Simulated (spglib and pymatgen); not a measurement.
**La(SiPt)₂ in I4/mmm**

Space group I4/mmm (No. 139); a = b = 4.305 Å, c = 10.003 Å, α = β = γ = 90.00°

| atom | site | symmetry | x | y | z |
|---|---|---|---|---|---|
| La | 2a | 4/mmm | 0.0000 | 0.0000 | 0.0000 |
| Si | 4e | 4mm | 0.0000 | 0.0000 | 0.3772 |
| Pt | 4d | -4m2 | 0.0000 | 0.5000 | 0.2500 |

In the conventional cell, repeated periodically, the Si atom at (0.0000, 0.0000, 0.3772) of the first cell is removed; no atom relaxes.

Problem. Give the symmetry of the changed crystal and its independent sites.

Solution. Tetragonal, point group 4mm (order 8, from 16), Pearson symbol tP9. Sites in one of the equivalent settings:

Space group P4mm (No. 99); a = b = 4.305 Å, c = 10.003 Å, α = β = γ = 90.00°

```tsv
atom	site	symmetry	x	y	z
La	1a	4mm	0.0000	0.0000	0.0000
Si	1b	4mm	0.5000	0.5000	0.1228
Pt	2c	2mm.	0.0000	0.5000	0.2500
La	1b	4mm	0.5000	0.5000	0.5000
Si	1a	4mm	0.0000	0.0000	0.6228
Si	1b	4mm	0.5000	0.5000	0.8772
Pt	2c	2mm.	0.0000	0.5000	0.7500
```

Structure: Materials Project mp-4176, relaxed with DFT. (spglib and pymatgen; tolerance 0.01 Å.)
